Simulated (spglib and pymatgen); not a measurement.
LuFeO$_{3}$: a form to analyse

The cell below is in an arbitrary setting: basis, origin, orientation and order of atoms are not standard.

```yaml
crystal:
  lattice:
    - [0.00000, -7.66585, 5.24099]
    - [5.58144, -7.66585, 0.00000]
    - [0.00000, 0.00000, 5.24099]
  atoms:
    - { symbol: Fe, position: [0.99012, 0.31674, 0.10961] }
    - { symbol: Fe, position: [0.49012, 0.31674, 0.60961] }
    - { symbol: Fe, position: [0.49012, 0.81674, 0.10961] }
    - { symbol: Fe, position: [0.99012, 0.81674, 0.60961] }
    - { symbol: Lu, position: [0.16849, 0.38837, 0.45335] }
    - { symbol: Lu, position: [0.31175, 0.74511, 0.81009] }
    - { symbol: Lu, position: [0.66849, 0.88837, 0.40913] }
    - { symbol: Lu, position: [0.81175, 0.24511, 0.76587] }
    - { symbol: O, position: [0.61570, 0.12522, 0.17205] }
    - { symbol: O, position: [0.74758, 0.62522, 0.16413] }
    - { symbol: O, position: [0.79263, 0.76423, 0.67749] }
    - { symbol: O, position: [0.36454, 0.50826, 0.04717] }
    - { symbol: O, position: [0.11570, 0.62522, 0.79601] }
    - { symbol: O, position: [0.68761, 0.36925, 0.28251] }
    - { symbol: O, position: [0.73266, 0.50826, 0.67905] }
    - { symbol: O, position: [0.23266, 0.00826, 0.05509] }
    - { symbol: O, position: [0.29263, 0.26423, 0.93671] }
    - { symbol: O, position: [0.24758, 0.12522, 0.54017] }
    - { symbol: O, position: [0.18761, 0.86925, 0.54173] }
    - { symbol: O, position: [0.86454, 0.00826, 0.42321] }
```

Question: What is the symmetry of this crystal? Give space group, standard cell and sites.

Answer: Orthorhombic, point group mmm, Pearson symbol oP20; the primitive cell holds 20 atoms. Sites, in one of the equivalent choices of origin:

Space group Pnma (No. 62); a = 5.5814 Å, b = 7.6658 Å, c = 5.2410 Å, α = 90.00°, β = 90.00°, γ = 90.00°

```tsv
atom	site	symmetry	x	y	z
Lu	4c	.m.	0.0716	0.2500	0.9779
Fe	4b	-1	0.0000	0.0000	0.5000
O	8d	1	0.1915	0.5659	0.1880
O	4c	.m.	0.4475	0.2500	0.1296
```

Coordinates from mp-22588 of the Materials Project (computed, not measured). Analysis: spglib and pymatgen, 0.01 Å.
